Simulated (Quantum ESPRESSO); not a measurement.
# Magnetic state of Mn3FeSi4 (B20 Mn3Fe1Si4) from several starts

Aim: find out which collinear order of Mn3FeSi4 (B20 Mn3Fe1Si4) costs least.

Main program and level: Quantum ESPRESSO 7.5; PBE; plane waves with GBRV 1.5 PBE potentials, no spin-orbit coupling.

This is a report of a sequence of runs, with most program output left out.

## 1. The starting structure

The structure is trigonal, space group R3 (No. 146). Conventional cell: a = 6.424 Å, b = 6.424 Å, c = 7.867 Å, α = 90.00°, β = 90.00°, γ = 120.00°. Nearest to Fe lie 7 Si at 2.30 to 2.54 Å. Nearest to Mn lie 7 Si at 2.30 to 2.54 Å. Nearest to Si lie 1 Fe at 2.30 Å and 6 Mn at 2.38 to 2.54 Å. Nearest to Si lie 5 Mn at 2.30 to 2.54 Å and 2 Fe at 2.38 to 2.54 Å. B20 cell with ordered substitution, parameters interpolated between the measured ends, not relaxed. Farther neighbours are not listed.

The cell was typed by rule, not taken from a database of measured structures.

## 2. Run 1, typed as ferro ++++

The signs are those of the starting moments on the seeded atoms, the atoms that are given a moment.

The input, pw.in:

```
&CONTROL
  calculation = 'scf'
  prefix = 'pwscf'
  outdir = './tmp'
  pseudo_dir = './pseudo'
  disk_io = 'nowf'
/
&SYSTEM
  ibrav = 0
  celldm(1) = 8
  nat = 8
  ntyp = 3
  ecutwfc = 40
  ecutrho = 280
  nbnd = 55
  occupations = 'smearing'
  smearing = 'fd'
  degauss = 0.00367493
  nspin = 2
  starting_magnetization(1) = 0.0938
  starting_magnetization(2) = 0.1333
  starting_magnetization(3) = 0
/
&ELECTRONS
  conv_thr = 1.6d-08
  electron_maxstep = 150
  mixing_beta = 0.3
/
ATOMIC_SPECIES
Fe     55.8450 fe_pbe_v1.5.uspp.F.UPF
Mn     54.9380 mn_pbe_v1.5.uspp.F.UPF
Si     28.0850 si_pbe_v1.uspp.F.UPF
CELL_PARAMETERS alat
   1.0729510611977    0.0000000000000    0.0000000000000
   0.0000000000000    1.0729510611977    0.0000000000000
   0.0000000000000    0.0000000000000    1.0729510611977
ATOMIC_POSITIONS crystal
Fe      0.1368750000    0.1368750000    0.1368750000
Mn      0.3631250000    0.8631250000    0.6368750000
Mn      0.8631250000    0.6368750000    0.3631250000
Mn      0.6368750000    0.3631250000    0.8631250000
Si      0.8444000000    0.8444000000    0.8444000000
Si      0.6556000000    0.1556000000    0.3444000000
Si      0.1556000000    0.3444000000    0.6556000000
Si      0.3444000000    0.6556000000    0.1556000000
K_POINTS automatic
10 10 10 0 0 0
```

Command:

```bash
> OMP_NUM_THREADS=1 mpirun -n 4 pw.x -nk 4 -in pw.in > pw.out
```

Run time: 3.6 min. Hardware: 4 MPI ranks of AMD EPYC 9B45 (Zen 5), shared host; peak memory 1.3 GiB; 14 min of CPU time.

Spin moment in the atom's sphere by atom:

```csv
atom,spin moment in the atom's sphere (μB)
Fe1,0.466
Mn2,0.880
Mn3,0.880
Mn4,0.880
Si5,-0.037
Si6,-0.035
Si7,-0.035
Si8,-0.035
```

Numbers from this step:

| Quantity | Value |
| --- | --- |
| smearing term TS | 0.04496 eV |
| magnetization | 3.002 μB |
| absolute magnetization | 3.589 μB |
| final state | ferromagnetic |

## 3. Run 2, typed as antiferro +−+−

Edit pw.in of step 2 so:

```diff
@@ -11,6 +11,6 @@
   nat = 8
-  ntyp = 3
+  ntyp = 4
   ecutwfc = 40
   ecutrho = 280
-  nbnd = 55
+  nbnd = 51
   occupations = 'smearing'
@@ -20,4 +20,5 @@
   starting_magnetization(1) = 0.0938
-  starting_magnetization(2) = 0.1333
-  starting_magnetization(3) = 0
+  starting_magnetization(2) = -0.1333
+  starting_magnetization(3) = 0.1333
+  starting_magnetization(4) = 0
 /
@@ -30,3 +31,4 @@
 Fe     55.8450 fe_pbe_v1.5.uspp.F.UPF
-Mn     54.9380 mn_pbe_v1.5.uspp.F.UPF
+Mn1    54.9380 mn_pbe_v1.5.uspp.F.UPF
+Mn2    54.9380 mn_pbe_v1.5.uspp.F.UPF
 Si     28.0850 si_pbe_v1.uspp.F.UPF
@@ -38,5 +40,5 @@
 Fe      0.1368750000    0.1368750000    0.1368750000
-Mn      0.3631250000    0.8631250000    0.6368750000
-Mn      0.8631250000    0.6368750000    0.3631250000
-Mn      0.6368750000    0.3631250000    0.8631250000
+Mn1     0.3631250000    0.8631250000    0.6368750000
+Mn2     0.8631250000    0.6368750000    0.3631250000
+Mn1     0.6368750000    0.3631250000    0.8631250000
 Si      0.8444000000    0.8444000000    0.8444000000
```

The job ended after 33 min (4 MPI ranks; peak memory 2.6 GiB).

Spin moment in the atom's sphere by atom:

```csv
atom,spin moment in the atom's sphere (μB)
Fe1,0.511
Mn2,-0.357
Mn3,0.420
Mn4,-0.379
Si5,-0.001
Si6,-0.003
Si7,0.000
Si8,-0.002
```

Read from the output:

```yaml
smearing_term_ts: 0.07133 eV
magnetization: 0.17 μB
absolute_magnetization: 1.887 μB
final_state: ferrimagnetic
```

## 4. Run 3 (no spin polarisation)

The input, pw.in:

```
&CONTROL
  calculation = 'scf'
  prefix = 'pwscf'
  outdir = './tmp'
  pseudo_dir = './pseudo'
  disk_io = 'nowf'
/
&SYSTEM
  ibrav = 0
  celldm(1) = 8
  nat = 8
  ntyp = 3
  ecutwfc = 40
  ecutrho = 280
  nbnd = 51
  occupations = 'smearing'
  smearing = 'fd'
  degauss = 0.00367493
/
&ELECTRONS
  conv_thr = 1.6d-08
  electron_maxstep = 150
  mixing_beta = 0.3
/
ATOMIC_SPECIES
Fe     55.8450 fe_pbe_v1.5.uspp.F.UPF
Mn     54.9380 mn_pbe_v1.5.uspp.F.UPF
Si     28.0850 si_pbe_v1.uspp.F.UPF
CELL_PARAMETERS alat
   1.0729510611977    0.0000000000000    0.0000000000000
   0.0000000000000    1.0729510611977    0.0000000000000
   0.0000000000000    0.0000000000000    1.0729510611977
ATOMIC_POSITIONS crystal
Fe      0.1368750000    0.1368750000    0.1368750000
Mn      0.3631250000    0.8631250000    0.6368750000
Mn      0.8631250000    0.6368750000    0.3631250000
Mn      0.6368750000    0.3631250000    0.8631250000
Si      0.8444000000    0.8444000000    0.8444000000
Si      0.6556000000    0.1556000000    0.3444000000
Si      0.1556000000    0.3444000000    0.6556000000
Si      0.3444000000    0.6556000000    0.1556000000
K_POINTS automatic
10 10 10 0 0 0
```

Elapsed: 68 s, on 4 MPI ranks; peak memory 0.76 GiB.

This step gave:

```yaml
smearing_term_ts: 0.07771 eV
final_state: non-magnetic (no spin polarisation)
```

## 5. The states side by side

An order is kept where moments of 0.15 μB or more survive with the typed signs; meshes match where a doubled cell samples the same k points as the first cell.

Ferrimagnetic means that a moment over 0.15 μB on a transition or rare-earth metal, induced ones included, opposes the net moment. Orders:

```csv
start,final state,typed order kept,energy over the lowest (meV a seeded atom),largest site moment (μB),net moment (μB a cell of the first run),mesh matched,CPU time (s)
ferro ++++,ferromagnetic,yes,0,0.8796,3.002,yes,865.1
antiferro +-+-,ferrimagnetic,yes,31.84,0.511,0.1696,yes,7982
no spin polarisation,non-magnetic,-,33.9,0,0,yes,272.3
```

## 6. What came out

```json
{"lowest state found": "ferromagnetic (from ferro ++++)", "largest site moment": "0.880 μB", "next state with moments": "ferrimagnetic, 31.8 meV a seeded atom higher", "state without moments": "33.9 meV a seeded atom higher"}
```

In words: Only these 3 starts were compared; other wavevectors, canted and longer-period orders were not.

[Logs and program files are shortened in this print: banners, set-up blocks, solver, clock and traceback lines can be left out without a mark of their own.]

[Logs are printed without paths, hosts, clocks, repeated set-up lines and the standing remarks that a program may print on its own settings, such as how far it seeks lower states.]

[Hosts, paths, dates, database ids (printed as entryN), source tags and the programs' standing remarks are cut or masked in the printed files.]

[Where a cell is said to come from a database of computed structures, the database is the Materials Project.]
